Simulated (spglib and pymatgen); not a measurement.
Simulated powder pattern, Co Kα, λ = 1.79026 Å (kinematic, ideal powder, no thermal factors, no anomalous dispersion; the 14 strongest lines at most, above 1 %, up to 2θ = 90°):

```csv
2θ (°),I/Imax (%)
31.42,15
36.67,90
41.13,32
41.77,44
48.86,84
49.60,100
53.18,14
55.93,27
63.08,12
66.95,16
77.98,11
79.69,12
80.82,26
89.26,23
```

### Question
Which structure gives this pattern?
A) Sn2Rh3S2, R-3m, hexagonal axes (No. 166), a = b = 5.6947 Å, c = 13.3186 Å, α = β = 90.00°, γ = 120.00°
B) HfSnRh, P-62m (No. 189), a = b = 7.2738 Å, c = 3.5973 Å, α = β = 90.00°, γ = 120.00°
C) LuSnRh, P-62m (No. 189), a = b = 7.5155 Å, c = 3.6825 Å, α = β = 90.00°, γ = 120.00°
D) Sn5(BRh3)2, P-62m (No. 189), a = b = 6.6125 Å, c = 5.5883 Å, α = β = 90.00°, γ = 120.00°

### Answer
D, Sn5(BRh3)2, P-62m (No. 189), a = b = 6.6125 Å, c = 5.5883 Å, α = β = 90.00°, γ = 120.00°

Other candidates: LuSnRh, DFT-relaxed, Materials Project mp-1079148; HfSnRh, DFT-relaxed, Materials Project mp-1080518; Sn2Rh3S2, DFT-relaxed, Materials Project mp-1078054.

Structure: Materials Project mp-30060, relaxed with DFT. (spglib and pymatgen; tolerance 0.01 Å.)
